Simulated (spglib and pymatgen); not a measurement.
## AlH5(SeO4)2 in P2₁/c

Space group P2₁/c (No. 14); a = 7.4879 Å, b = 6.5854 Å, c = 8.9346 Å, α = γ = 90.00°, β = 125.98°

| atom | site | symmetry | x | y | z |
|---|---|---|---|---|---|
| Al | 2a | -1 | 0.0000 | 0.0000 | 0.0000 |
| H | 4e | 1 | 0.3144 | 0.2551 | 0.0908 |
| H | 2d | -1 | 0.5000 | 0.0000 | 0.5000 |
| H | 4e | 1 | 0.3067 | 0.2191 | 0.2646 |
| Se | 4e | 1 | 0.7453 | 0.1979 | 0.1544 |
| O | 4e | 1 | 0.2151 | 0.2228 | 0.1274 |
| O | 4e | 1 | 0.2211 | 0.8357 | 0.0180 |
| O | 4e | 1 | 0.4828 | 0.3184 | 0.0188 |
| O | 4e | 1 | 0.0830 | 0.9026 | 0.2307 |

Generate every atomic position in the conventional cell.

32 atoms, in fractional coordinates:

| atom | x | y | z |
|---|---|---|---|
| Al | 0.0000 | 0.0000 | 0.0000 |
| Al | 0.0000 | 0.5000 | 0.5000 |
| H | 0.3144 | 0.2449 | 0.5908 |
| H | 0.3144 | 0.2551 | 0.0908 |
| H | 0.6856 | 0.7449 | 0.9092 |
| H | 0.6856 | 0.7551 | 0.4092 |
| H | 0.5000 | 0.0000 | 0.5000 |
| H | 0.5000 | 0.5000 | 0.0000 |
| H | 0.3067 | 0.2191 | 0.2646 |
| H | 0.3067 | 0.2809 | 0.7646 |
| H | 0.6933 | 0.7191 | 0.2354 |
| H | 0.6933 | 0.7809 | 0.7354 |
| Se | 0.2547 | 0.6979 | 0.3456 |
| Se | 0.2547 | 0.8021 | 0.8456 |
| Se | 0.7453 | 0.1979 | 0.1544 |
| Se | 0.7453 | 0.3021 | 0.6544 |
| O | 0.2151 | 0.2228 | 0.1274 |
| O | 0.2151 | 0.2772 | 0.6274 |
| O | 0.7849 | 0.7228 | 0.3726 |
| O | 0.7849 | 0.7772 | 0.8726 |
| O | 0.2211 | 0.6643 | 0.5180 |
| O | 0.2211 | 0.8357 | 0.0180 |
| O | 0.7789 | 0.1643 | 0.9820 |
| O | 0.7789 | 0.3357 | 0.4820 |
| O | 0.4828 | 0.1816 | 0.5188 |
| O | 0.4828 | 0.3184 | 0.0188 |
| O | 0.5172 | 0.6816 | 0.9812 |
| O | 0.5172 | 0.8184 | 0.4812 |
| O | 0.0830 | 0.5974 | 0.7307 |
| O | 0.0830 | 0.9026 | 0.2307 |
| O | 0.9170 | 0.0974 | 0.7693 |
| O | 0.9170 | 0.4026 | 0.2693 |

The structure is the DFT-relaxed one (GGA, GGA+U or r2SCAN) of Materials Project entry mp-1214960. Worked out with spglib and pymatgen to 0.01 Å.
